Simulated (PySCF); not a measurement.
Gas-phase reaction: C2F6 + 4 C2HF = 2 CH2CF2 + 6 CF

Method: PySCF energies (xtb for GFN2) plus ideal-gas RRHO corrections (1 bar). † marks an energy on the PBE0/def2-TZVP geometry and frequencies; other levels use their own. CCSD(T) freezes the core. Open shells (unrestricted): CF (multiplicity 2, electronic degeneracy 4); the rest are closed-shell singlets. GFN2 has no spin-polarisation term. Spin-orbit splitting is ignored; it lowers the true energy and changes the entropy of CF. CCSD(T) isn't extrapolated to the basis-set limit. The harmonic model lacks anharmonicity and excited electronic states, which grow with temperature; levels with a mode under 35 cm⁻¹ are left out. Internal rotation in C2F6 is treated as a harmonic vibration of one conformer, which makes the entropy rough.

ΔH° and ΔS° at 298 K: BLYP/def2-TZVP† 1567 kJ, 560 J/K; CCSD(T)/def2-SVP† 1655 kJ, 560 J/K; GFN2-xTB 2575 kJ, 526 J/K; HF/def2-TZVP† 1133 kJ, 560 J/K; M06-2X/def2-TZVP† 1722 kJ, 560 J/K; PBE/def2-SVP 1775 kJ, 552 J/K.

Task: With the heat capacities included, give log10 K (1 bar) at 500, 1000, 1400, 1800, 2000 K from BLYP/def2-TZVP†, CCSD(T)/def2-SVP†, GFN2-xTB, HF/def2-TZVP†, M06-2X/def2-TZVP†, PBE/def2-SVP.

Result: 
```tsv
T (K)	BLYP/def2-TZVP†	CCSD(T)/def2-SVP†	GFN2-xTB	HF/def2-TZVP†	M06-2X/def2-TZVP†	PBE/def2-SVP
500	-134.6	-143.8	-241.7	-89.2	-150.8	-156.7
1000	-53.3	-57.9	-107.9	-30.6	-61.4	-64.6
1400	-30.3	-33.6	-70.0	-14.1	-36.1	-38.5
1800	-17.6	-20.2	-49.0	-5.0	-22.1	-24.1
2000	-13.2	-15.5	-41.7	-1.9	-17.3	-19.1
```
